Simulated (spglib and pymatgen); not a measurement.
# CsCu4S3 in P4/mmm

Space group P4/mmm (No. 123); a = 3.9694 Å, b = 3.9694 Å, c = 9.6894 Å, α = 90.00°, β = 90.00°, γ = 90.00°

| atom | site | symmetry | x | y | z |
|---|---|---|---|---|---|
| Cs | 1b | 4/mmm | 0.0000 | 0.0000 | 0.5000 |
| Cu | 4i | 2mm. | 0.0000 | 0.5000 | 0.1493 |
| S | 2h | 4mm | 0.5000 | 0.5000 | 0.2711 |
| S | 1a | 4/mmm | 0.0000 | 0.0000 | 0.0000 |

Problem. Decompose the zone-centre vibrations into irreducible representations and say which are IR or Raman active.

Solution. Point group 4/mmm, 8 atoms in the primitive cell, 24 modes. Γ = 2A1g + B1g + 3Eg + 4A2u + B2u + 5Eu. Acoustic: A2u + Eu. IR active: 3A2u + 4Eu. Raman active: 2A1g + B1g + 3Eg. Silent: B2u. (Labels as in phonopy's character tables, standard setting.)

Coordinates from mp-7785 of the Materials Project (computed, not measured). Analysis: spglib and pymatgen, 0.01 Å.
